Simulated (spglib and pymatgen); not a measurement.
```yaml
crystal:
  lattice:
    - [-2.01958, 2.01958, 6.94878]
    - [2.01958, -2.01958, 6.94878]
    - [2.01958, 2.01958, -6.94878]
  atoms:
    - { symbol: Ce, position: [0.50101, 0.50101, 0.00000] }
    - { symbol: Ce, position: [0.25101, 0.75101, 0.50000] }
    - { symbol: Si, position: [0.08179, 0.08179, 0.00000] }
    - { symbol: Si, position: [0.83179, 0.33179, 0.50000] }
    - { symbol: Ni, position: [0.66319, 0.16319, 0.50000] }
    - { symbol: Ni, position: [0.91319, 0.91319, 0.00000] }
```

**Question.** Give it as an XYZ file.

**Answer.** 
```xyz
6
Lattice="-2.0196 2.0196 6.9488 2.0196 -2.0196 6.9488 2.0196 2.0196 -6.9488" Properties=species:S:1:pos:R:3 pbc="T T T"
Ce     0.0000     0.0000     6.9628
Ce     2.0196     0.0000     3.4884
Si     0.0000     0.0000     1.1367
Si     0.0000     2.0196     4.6111
Ni     0.0000     2.0196     2.2679
Ni     0.0000     0.0000    12.6911
```

Structure: Materials Project mp-20710, relaxed with DFT. (spglib and pymatgen; tolerance 0.01 Å.)
